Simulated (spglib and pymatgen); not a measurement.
SmMgAu in P-62m

Space group P-62m (No. 189); a = b = 7.677 Å, c = 4.134 Å, α = β = 90.00°, γ = 120.00°

```json
[
 {"atom": "Sm", "site": "3f", "symmetry": "m2m", "x": "0.0000", "y": "0.5863", "z": "0.0000"},
 {"atom": "Mg", "site": "3g", "symmetry": "m2m", "x": "0.7574", "y": "0.7574", "z": "0.5000"},
 {"atom": "Au", "site": "2d", "symmetry": "-6..", "x": "0.3333", "y": "0.6667", "z": "0.5000"},
 {"atom": "Au", "site": "1a", "symmetry": "-62m", "x": "0.0000", "y": "0.0000", "z": "0.0000"}
]
```

Q: Do the factor-group analysis of the Γ-point phonons.

A: Point group -6m2, 9 atoms in the primitive cell, 27 modes. Γ = 2A1' + 2A2' + 7E' + A1'' + 4A2'' + 2E''. Acoustic: E' + A2''. IR active: 6E' + 3A2''. Raman active: 2A1' + 6E' + 2E''. Silent: 2A2' + A1''. (Labels as in phonopy's character tables, standard setting.)

Q: State what symmetry allows for the dielectric, piezoelectric and elastic tensors.

A: 
```
Property                                                                                Value
------------------------  -------------------------------------------------------------------
Point group                                                                              -6m2
Centre of inversion                                                                        no
Chiral (Sohncke) group                                                                     no
Spontaneous polarisation                                                            forbidden
Dielectric tensor                                       2 independent; non-zero ε11, ε22, ε33
Piezoelectric tensor                                    1 independent; non-zero d11, d12, d26
Elastic tensor            5 independent; non-zero C11, C12, C13, C22, C23, C33, C44, C55, C66
```

(Cartesian frame: a along x, b in the xy plane; Voigt indices.)

The structure is the DFT-relaxed one (GGA, GGA+U or r2SCAN) of Materials Project entry mp-1205979. Analysis: spglib and pymatgen, 0.01 Å.
